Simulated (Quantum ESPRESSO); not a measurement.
The steps of a band-structure calculation for MoN2 (P1, 6 atoms in the cell) with Quantum ESPRESSO.

Method: PBEsol, GBRV 1.5 ultrasoft (PBESOL) pseudopotentials (plane waves; Quantum ESPRESSO).

Step 1 (scf):

```fortran
&CONTROL
    calculation = 'scf'
    prefix = 'MoN2'
    outdir = './work'
    pseudo_dir = './'
    tprnfor = .true.
    tstress = .true.
/
&SYSTEM
    ibrav = 0
    nat = 6
    ntyp = 2
    ecutwfc = 40
    ecutrho = 320
    occupations = 'smearing'
    smearing = 'mp'
    degauss = 0.0036749
/
&ELECTRONS
    conv_thr = 1.0d-10
    mixing_beta = 0.7
/
ATOMIC_SPECIES
Mo    95.9500  mo_pbesol_v1.uspp.F.UPF
N     14.0070  n_pbesol_v1.2.uspp.F.UPF
ATOMIC_POSITIONS {alat}
Mo    0.4944690000    0.5248110000    0.0075843317
Mo    0.0011540000   -0.0137590000   -0.0040715819
N     0.8898940000    0.3860590000    0.3264018594
N     0.1133990000    0.6235990000    0.3227497198
N     0.5981820000    0.8660680000    0.3031746845
N     0.4029020000    0.1132220000    0.3171270288
K_POINTS {automatic}
4 4 7  0 0 0
CELL_PARAMETERS {angstrom}
   4.3480500000     0.0000000000     0.0000000000
   0.0000000000     4.3480500000     0.0000000000
   0.0000000000     0.0000000000     2.7674600000
```

Step 2 (bands):

```fortran
&CONTROL
    calculation = 'bands'
    prefix = 'MoN2'
    outdir = './work'
    pseudo_dir = './'
    verbosity = 'high'
/
&SYSTEM
    ibrav = 0
    nat = 6
    ntyp = 2
    ecutwfc = 40
    ecutrho = 320
    occupations = 'smearing'
    smearing = 'mp'
    degauss = 0.0036749
    nbnd = 33
/
&ELECTRONS
    conv_thr = 1.0d-10
    startingwfc = 'random'
    diago_thr_init = 1.0d-6
    diagonalization = 'cg'
/
ATOMIC_SPECIES
Mo    95.9500  mo_pbesol_v1.uspp.F.UPF
N     14.0070  n_pbesol_v1.2.uspp.F.UPF
ATOMIC_POSITIONS {alat}
Mo    0.4944690000    0.5248110000    0.0075843317
Mo    0.0011540000   -0.0137590000   -0.0040715819
N     0.8898940000    0.3860590000    0.3264018594
N     0.1133990000    0.6235990000    0.3227497198
N     0.5981820000    0.8660680000    0.3031746845
N     0.4029020000    0.1132220000    0.3171270288
K_POINTS {crystal_b}
12
  0.00000000   0.00000000   0.00000000   7  ! G
  0.00000000   0.50000000   0.00000000   7  ! X
  0.50000000   0.50000000   0.00000000  10  ! M
  0.00000000   0.00000000   0.00000000  11  ! G
  0.00000000   0.00000000   0.50000000   7  ! Z
  0.00000000   0.50000000   0.50000000   7  ! R
  0.50000000   0.50000000   0.50000000  10  ! A
  0.00000000   0.00000000   0.50000000   1  ! Z
  0.00000000   0.50000000   0.00000000  11  ! X
  0.00000000   0.50000000   0.50000000   1  ! R
  0.50000000   0.50000000   0.00000000  11  ! M
  0.50000000   0.50000000   0.50000000   1  ! A
CELL_PARAMETERS {angstrom}
   4.3480500000     0.0000000000     0.0000000000
   0.0000000000     4.3480500000     0.0000000000
   0.0000000000     0.0000000000     2.7674600000
```

Step 3 (bands.x):

```fortran
&BANDS
    prefix = 'MoN2'
    outdir = './work'
    filband = 'bands.dat'
    lsym = .false.
/
```

Output of bands (abridged):

```
     Atomic positions and unit cell read from directory:
     ./work/MoN2.save/
     G-vector sticks info
     --------------------
     sticks:   dense  smooth     PW     G-vecs:    dense   smooth      PW
     Sum        1725     861    277                34177    12113    2127

     bravais-lattice index     =            0
     lattice parameter (alat)  =       8.2166  a.u.
     unit-cell volume          =     353.0750 (a.u.)^3
   [... lines left out ...]
        k(    3) = (   0.0000000   0.1428571   0.0000000), wk =   0.0238095
   [... 81 lines left out ...]

     Dense  grid:    34177 G-vectors     FFT dimensions: (  48,  48,  30)

     Smooth grid:    12113 G-vectors     FFT dimensions: (  36,  36,  24)

     The potential is recalculated from file :
     ./work/MoN2.save/charge-density

     Band Structure Calculation
     CG style diagonalization

     ethr =  1.00E-06,  avg # of iterations = 30.5

     End of band structure calculation

          k = 0.0000 0.0000 0.0000 (  1527 PWs)   bands (ev):

   -43.1185 -43.0219 -17.3568 -17.3351 -16.9779 -16.9725 -16.9456 -16.8270
    -2.3991  -0.8751   6.4790   6.8288  10.3656  10.6081  11.6846  12.7933
    13.2168  13.8459  14.5785  15.1187  15.8581  16.1960  16.5676  17.1971
    19.3458  19.5544  20.0033  20.6129  20.9257  24.2386  24.6362  24.7144
    26.1776

          k = 0.0000 0.0714 0.0000 (  1521 PWs)   bands (ev):

   -43.1180 -43.0223 -17.3534 -17.3324 -16.9818 -16.9761 -16.9461 -16.8274
    -2.3739  -0.8763   6.4283   6.8116  10.3727  10.4760  11.7317  12.8787
    13.3273  13.8130  14.5040  15.0935  15.9331  16.3065  16.5825  17.2184
    19.4002  19.5687  19.9481  20.5378  20.9296  24.1745  24.5661  24.6442
    25.9891

   [... 82 blocks of this kind left out ...]
```

Output of bands.x (abridged):

```
     Reading xml data from directory:

     ./work/MoN2.save/

     G-vector sticks info
     --------------------
     sticks:   dense  smooth     PW     G-vecs:    dense   smooth      PW
     Sum        1725     861    277                34177    12113    2127

     Reading collected, re-writing distributed wavefunctions
     high-symmetry point:  0.0000 0.0000 0.0000   x coordinate   0.0000
     high-symmetry point:  0.0000 0.5000 0.0000   x coordinate   0.5000
     high-symmetry point:  0.5000 0.5000 0.0000   x coordinate   1.0000
     high-symmetry point:  0.0000 0.0000 0.0000   x coordinate   1.7071
     high-symmetry point:  0.0000 0.0000 0.7856   x coordinate   2.4927
     high-symmetry point:  0.0000 0.5000 0.7856   x coordinate   2.9927
     high-symmetry point:  0.5000 0.5000 0.7856   x coordinate   3.4927
     high-symmetry point:  0.0000 0.0000 0.7856   x coordinate   4.1998
     high-symmetry point:  0.0000 0.5000 0.0000   x coordinate   4.1998
     high-symmetry point:  0.0000 0.5000 0.7856   x coordinate   4.9853
     high-symmetry point:  0.5000 0.5000 0.0000   x coordinate   4.9853
     high-symmetry point:  0.5000 0.5000 0.7856   x coordinate   5.7709

     Plottable bands (eV) written to file bands.dat.gnu
     Bands written to file bands.dat

   JOB DONE.
```

The starting cell comes from a database of computed structures (which also holds hypothetical and non-ambient phases and stackings), without a prior relaxation at this level. Its atoms were displaced at random from the sites of space group no. 127. Spin polarisation is off.
